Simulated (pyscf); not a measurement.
H₃C–GeH₂–OH -> GeH₂ [singlet] + H₃C–OH (1,1-elimination; singlet surface; C–Ge, Ge–O broken, C–O formed). Optimised with ωB97X-D3(BJ)/def2-SVP in PySCF. MP2 and CC: frozen core, UHF for open shells. ΔMP2 is the change of the MP2 total energy from the triple- to the quadruple-zeta basis. Energies in kcal/mol from the reactant's lowest minimum found.

| level | barrier | reaction energy |
|---|---|---|
| ωB97X-D3(BJ)/def2-TZVP | 103.2 | +69.4 |
| PBE/def2-TZVP | 85.5 | +63.0 |
| r²SCAN/def2-TZVP | (withheld) | +69.8 |
| MP2/def2-QZVPP | 105.0 | +74.2 |
| CCSD/def2-TZVPP | 105.7 | +67.7 |
| CCSD(T)/def2-TZVPP | 100.4 | +69.0 |
| CCSD(T)/def2-TZVPP + ΔMP2(QZVPP) | (withheld) | (withheld) |

### Question
Fill in the missing entries.

### Answer

- r²SCAN/def2-TZVP, barrier: 93.1
- CCSD(T)/def2-TZVPP + ΔMP2(QZVPP), barrier: 99.6
- CCSD(T)/def2-TZVPP + ΔMP2(QZVPP), reaction energy: +68.4

On the product side the descent ends in an adduct with a Ge–O contact, 19.7 kcal/mol under the separated species and 53.4 kcal/mol under the saddle at ωB97X-D3(BJ)/def2-TZVP. What is counted as broken (Ge–O) persists as a longer contact in the product adduct; parting that adduct is a step of its own. The same reactants have a lower exit, to CH₃• + HO–GeH₂• (no saddle counted: cutting one bond costs +83.0 kcal/mol at ωB97M-D3(BJ), against +98.5 kcal/mol here). One saddle was located; it need not be the lowest between these sides. One closed-shell reference is unstable to symmetry breaking; treat the single-reference values with care. The CCSD(T) − MP2 part came from the unnamed code, without density fitting, on the same reference. The frozen core leaves the outer d or s,p core shells of the metals and heavy elements correlated in the MP2 and CC values, and def2-TZVPP describes them poorly, which can shift differences by a few kcal/mol. Elements up to Kr have no core potential and no relativistic terms here.
